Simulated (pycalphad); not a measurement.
Source of the numbers: pycalphad with the COST 507 light-alloy database (1999); pressure 1 atm. The data set is of 1999 and partly superseded. Kinetics are ignored, which matters at the lower temperatures.

How does the equilibrium phase assembly of Ti-0.79Ta (at.%) change on cooling from 2850 K to 530 K?


| T (K) | phases above | phases below |
|---|---|---|
| 1951.4 | LIQUID | BCC_A2 + LIQUID |
| 1947.5 | BCC_A2 + LIQUID | BCC_A2 |
| 1142.6 | BCC_A2 | BCC_A2 + HCP_A3 |
| 1122.1 | BCC_A2 + HCP_A3 | HCP_A3 |
| 546.6 | HCP_A3 | BCC_A2 + HCP_A3 |
Changes were sought between steps of 40 K, so a narrower field can be missed.

BCC_A2 is bcc; HCP_A3 is hcp.
